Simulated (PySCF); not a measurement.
Gas-phase reaction: 2 H3SiOH + SiO2 ⇌ 3 H2SiO + H2O

Computed with PySCF (xtb for GFN2) and rigid-rotor harmonic-oscillator thermochemistry at 1 bar. † marks an energy on the PBE0/def2-TZVP geometry and frequencies; other levels use their own. MP2 freezes the core. 6-31G* has spherical d functions here. All species are closed-shell singlets. B3LYP is the form with VWN-RPA correlation. H3SiOH, H2SiO: computed as isolated molecules; such fragments, hydroxides, amides, oligomers or adducts are transient or little studied in the gas. MP2 isn't extrapolated to the basis-set limit; its ΔH°(298 K) is 308.8 kJ in def2-SVP and 310.4 kJ in def2-TZVPP. The harmonic model lacks anharmonicity and excited electronic states, which grow with temperature; levels with a mode under 35 cm⁻¹ are left out. Internal rotation in H3SiOH is treated as a harmonic vibration of one conformer, which makes the entropy rough.

ΔH° and ΔS° at 298 K: B3LYP/6-31G* 285 kJ, 148 J/K; B3LYP/def2-TZVP† 292 kJ, 147 J/K; GFN2-xTB 132 kJ, 152 J/K; HF/def2-TZVP† 328 kJ, 147 J/K; MP2/def2-SVP† 309 kJ, 147 J/K.

Question: With the heat capacities included, give log10 K (1 bar) at 500, 800, 1000, 1200, 1600 K from B3LYP/6-31G*, B3LYP/def2-TZVP†, GFN2-xTB, HF/def2-TZVP†, MP2/def2-SVP†.

Answer: 
```json
[
 {"T (K)": "500", "B3LYP/6-31G*": "-22.0", "B3LYP/def2-TZVP†": "-22.9", "GFN2-xTB": "-5.9", "HF/def2-TZVP†": "-26.6", "MP2/def2-SVP†": "-24.6"},
 {"T (K)": "800", "B3LYP/6-31G*": "-11.0", "B3LYP/def2-TZVP†": "-11.6", "GFN2-xTB": "-0.9", "HF/def2-TZVP†": "-13.9", "MP2/def2-SVP†": "-12.6"},
 {"T (K)": "1000", "B3LYP/6-31G*": "-7.4", "B3LYP/def2-TZVP†": "-7.8", "GFN2-xTB": "0.7", "HF/def2-TZVP†": "-9.7", "MP2/def2-SVP†": "-8.7"},
 {"T (K)": "1200", "B3LYP/6-31G*": "-5.0", "B3LYP/def2-TZVP†": "-5.4", "GFN2-xTB": "1.7", "HF/def2-TZVP†": "-7.0", "MP2/def2-SVP†": "-6.1"},
 {"T (K)": "1600", "B3LYP/6-31G*": "-2.1", "B3LYP/def2-TZVP†": "-2.4", "GFN2-xTB": "3.0", "HF/def2-TZVP†": "-3.6", "MP2/def2-SVP†": "-2.9"}
]
```
